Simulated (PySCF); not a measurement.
Gas-phase reaction: GeH3Cl + 2 HCl → GeCl3 + 5 H

Method: PySCF energies plus ideal-gas RRHO corrections (1 bar). † marks an energy on the PBE0/def2-TZVP geometry and frequencies. MP2 freezes the core. Open shells (unrestricted): GeCl3 (multiplicity 2), H (multiplicity 2); the rest are closed-shell singlets. B3LYP is the form with VWN-RPA correlation. Ge: all electrons, no relativistic terms. GeCl3: computed as isolated molecules; such fragments, hydroxides, amides, oligomers or adducts are transient or little studied in the gas. MP2 isn't extrapolated to the basis-set limit; its ΔH°(298 K) is 994.7 kJ in def2-SVP and 1032.2 kJ in def2-TZVPP. The harmonic model lacks anharmonicity and excited electronic states, which grow with temperature; levels with a mode under 35 cm⁻¹ are left out.

ΔH° and ΔS° at 298 K: B3LYP/def2-TZVP† 1087 kJ, 272 J/K; BLYP/def2-TZVP† 1060 kJ, 272 J/K; HF/def2-TZVP† 823 kJ, 272 J/K; MP2/def2-SVP† 995 kJ, 272 J/K.

With the heat capacities included, give log10 K (1 bar) at 800, 1400, 1600, 1800, 2000 K from B3LYP/def2-TZVP†, BLYP/def2-TZVP†, HF/def2-TZVP†, MP2/def2-SVP†.


| T (K) | B3LYP/def2-TZVP† | BLYP/def2-TZVP† | HF/def2-TZVP† | MP2/def2-SVP† |
|---|---|---|---|---|
| 800 | -55.7 | -53.9 | -38.4 | -49.6 |
| 1400 | -24.3 | -23.3 | -14.4 | -20.8 |
| 1600 | -19.0 | -18.1 | -10.4 | -16.0 |
| 1800 | -14.9 | -14.1 | -7.2 | -12.2 |
| 2000 | -11.5 | -10.9 | -4.6 | -9.1 |
